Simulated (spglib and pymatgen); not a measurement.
Input:

```cif
data_Au3Er3In3
_chemical_formula_sum 'Er3 In3 Au3'
_space_group_name_H-M_alt 'P 1'
_space_group_IT_number 1
_cell_length_a 7.62516
_cell_length_b 7.62516
_cell_length_c 3.98292
_cell_angle_alpha 90.000
_cell_angle_beta 90.000
_cell_angle_gamma 120.000
loop_
_space_group_symop_operation_xyz
  'x, y, z'
loop_
_atom_site_label
_atom_site_type_symbol
_atom_site_fract_x
_atom_site_fract_y
_atom_site_fract_z
_atom_site_occupancy
Er1 Er 0.59572 0.00000 0.50000 1
Er2 Er 0.40428 0.40428 0.50000 1
Er3 Er 0.00000 0.59572 0.50000 1
In1 In 0.00000 0.26050 0.00000 1
In2 In 0.26050 0.00000 0.00000 1
In3 In 0.73950 0.73950 0.00000 1
Au1 Au 0.66667 0.33333 0.00000 1
Au2 Au 0.33333 0.66667 0.00000 1
Au3 Au 0.00000 0.00000 0.50000 1
```

Q: What is the symmetry of this crystal? Give space group, standard cell and sites.

A: Hexagonal, point group -6m2, Pearson symbol hP9; the primitive cell holds 9 atoms. Sites, in one of the equivalent choices of origin:

Space group P-62m (No. 189); a = 7.625 Å, b = 7.625 Å, c = 3.983 Å, α = 90.00°, β = 90.00°, γ = 120.00°

| atom | site | symmetry | x | y | z |
|---|---|---|---|---|---|
| Er | 3g | m2m | 0.4043 | 0.4043 | 0.5000 |
| In | 3f | m2m | 0.0000 | 0.2605 | 0.0000 |
| Au | 2c | -6.. | 0.3333 | 0.6667 | 0.0000 |
| Au | 1b | -62m | 0.0000 | 0.0000 | 0.5000 |

Coordinates from mp-30375 of the Materials Project (computed, not measured). (spglib and pymatgen; tolerance 0.01 Å.)
